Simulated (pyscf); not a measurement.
Optimised with ωB97X-D3(BJ)/def2-SVP in PySCF.

**Question.** For the elementary gas-phase step `[OH][Si]([OH])([F])[F]` + `[OH][SiH3]` → `[OH][SiH2][O][Si]([OH])([F])[F]` + `[H][H]` (singlet surface; H–O, H–Si broken, O–Si, H–H formed), what barrier and reaction energy does PBE/def2-TZVP give, measured from the separated reactants?

**Answer.** ΔE‡ = 28.1 kcal/mol, ΔE = -22.8 kcal/mol. ωB97M-D3(BJ)/def2-TZVP gives 31.4 kcal/mol and -25.8 kcal/mol. Zero-point energy shifts the barrier by +0.3 kcal/mol. It is a four-centre exchange, with an imaginary mode of 1248i cm⁻¹. On the reactant side the descent ends in a bound adduct (not fully relaxed), 8.2 kcal/mol under the separated species and 38.8 kcal/mol under the saddle at ωB97X-D3(BJ)/def2-TZVP. The same reactants have a lower exit, to HO–Si(OH)(F)–O–SiH₃ + HF (barrier +20.7 kcal/mol at ωB97M-D3(BJ), against +31.4 kcal/mol here). One saddle was located; it need not be the lowest between these sides.
